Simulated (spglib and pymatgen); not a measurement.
Space group P6₃/mmc (No. 194); a = b = 4.168 Å, c = 7.666 Å, α = β = 90.00°, γ = 120.00°

```tsv
atom	site	symmetry	x	y	z
Gd	2a	-3m.	0.0000	0.0000	0.0000
P	2d	-6m2	0.6667	0.3333	0.2500
Pd	2c	-6m2	0.3333	0.6667	0.2500
```

In a 2×2×2 supercell of the conventional cell, repeated periodically, the Gd atom at (0.0000, 0.0000, 0.0000) of the first cell is removed; no atom relaxes.

### Question
Give the symmetry of the changed crystal and its independent sites.

### Answer
Trigonal, point group -3m (order 12, from 24), Pearson symbol hP47. (No energy is implied.) Sites in one of the equivalent settings:

Space group P-3m1 (No. 164); a = b = 8.3353 Å, c = 15.3326 Å, α = β = 90.00°, γ = 120.00°

| atom | site | symmetry | x | y | z |
|---|---|---|---|---|---|
| Gd | 1b | -3m. | 0.0000 | 0.0000 | 0.5000 |
| Gd | 3e | .2/m. | 0.0000 | 0.5000 | 0.0000 |
| Gd | 3f | .2/m. | 0.5000 | 0.5000 | 0.5000 |
| Gd | 2c | 3m. | 0.0000 | 0.0000 | 0.2500 |
| Gd | 6i | .m. | 0.5000 | 0.5000 | 0.2500 |
| P | 6i | .m. | 0.3333 | 0.1667 | 0.1250 |
| P | 6i | .m. | 0.1667 | 0.3333 | 0.3750 |
| P | 2d | 3m. | 0.3333 | 0.6667 | 0.1250 |
| P | 2d | 3m. | 0.6667 | 0.3333 | 0.3750 |
| Pd | 6i | .m. | 0.3333 | 0.1667 | 0.3750 |
| Pd | 6i | .m. | 0.1667 | 0.3333 | 0.1250 |
| Pd | 2d | 3m. | 0.3333 | 0.6667 | 0.3750 |
| Pd | 2d | 3m. | 0.6667 | 0.3333 | 0.1250 |

The structure is the DFT-relaxed one (GGA, GGA+U or r2SCAN) of Materials Project entry mp-1077329. Analysis: spglib and pymatgen, 0.01 Å.
